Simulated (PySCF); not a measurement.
Gas-phase reaction: 2 H3SiOCH3 ⇌ Si2H6 + 2 CH2OH

Energies from PySCF, thermal terms from the rigid-rotor harmonic-oscillator model, ideal gas at 1 bar. † marks an energy on the PBE0/def2-TZVP geometry and frequencies. CCSD(T) freezes the core. Open shells (unrestricted): CH2OH (multiplicity 2); the rest are closed-shell singlets. No R ln 2 is added for the mirror-image form of CH2OH. CCSD(T) isn't extrapolated to the basis-set limit; its ΔH°(298 K) is 507.1 kJ in def2-SVP and 530.5 kJ in def2-TZVPP. The harmonic model lacks anharmonicity and excited electronic states, which grow with temperature; levels with a mode under 35 cm⁻¹ are left out. Internal rotation in H3SiOCH3, Si2H6, CH2OH is treated as a harmonic vibration of one conformer, which makes the entropy rough.

```
level                ΔE electronic, kJ  ΔH°(298 K), kJ  ΔS°(298 K), J/K  ΔG°(1200 K), kJ
-------------------  -----------------  --------------  ---------------  ---------------
BLYP/def2-TZVP†                    513             491              158              292
CCSD(T)/def2-TZVPP†                552             530              158              331
HF/def2-TZVP†                      487             465              158              266
PBE0/def2-SVP†                     500             478              158              279
r2SCAN/def2-TZVP†                  521             499              158              300
```
ΔH° is lowest at HF/def2-TZVP† and highest at CCSD(T)/def2-TZVPP†. No reference value is set beside these.
